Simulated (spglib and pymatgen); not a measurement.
Space group Ibam (No. 72); a = 9.653 Å, b = 11.285 Å, c = 5.629 Å, α = 90.00°, β = 90.00°, γ = 90.00°

| atom | site | symmetry | x | y | z |
|---|---|---|---|---|---|
| Ce | 8j | ..m | 0.2649 | 0.1318 | 0.0000 |
| Co | 4a | 222 | 0.0000 | 0.0000 | 0.2500 |
| Co | 8j | ..m | 0.1163 | 0.3635 | 0.0000 |
| Si | 4b | 222 | 0.0000 | 0.5000 | 0.2500 |
| Si | 8g | .2. | 0.0000 | 0.2343 | 0.2500 |
| Si | 8j | ..m | 0.3510 | 0.3955 | 0.0000 |

Question: List the spots of the zero-order Laue zone for the beam along [110].

Answer: one of each Friedel pair, out to 0.71 1/Å (kinematic intensities, thin crystal, no double diffraction; above 0.5 % of the strongest):

| hkl | g (1/Å) | d (Å) | I (%) |
|---|---|---|---|
| 2 -2 0 | 0.273 | 3.668 | 1.0 |
| 002 | 0.355 | 2.814 | 67 |
| 1 -1 2 | 0.381 | 2.628 | 2.9 |
| 1 -1 -2 | 0.381 | 2.628 | 2.9 |
| 3 -3 0 | 0.409 | 2.445 | 6.4 |
| 3 -3 2 | 0.542 | 1.846 | 3.2 |
| 3 -3 -2 | 0.542 | 1.846 | 3.2 |
| 4 -4 0 | 0.545 | 1.834 | 7.8 |
| 4 -4 2 | 0.651 | 1.537 | 15 |
| 4 -4 -2 | 0.651 | 1.537 | 15 |
| 5 -5 0 | 0.682 | 1.467 | 1.7 |
| 004 | 0.711 | 1.407 | 100 |

Coordinates from mp-1189037 of the Materials Project (computed, not measured). By spglib and pymatgen, symprec 0.01 Å.
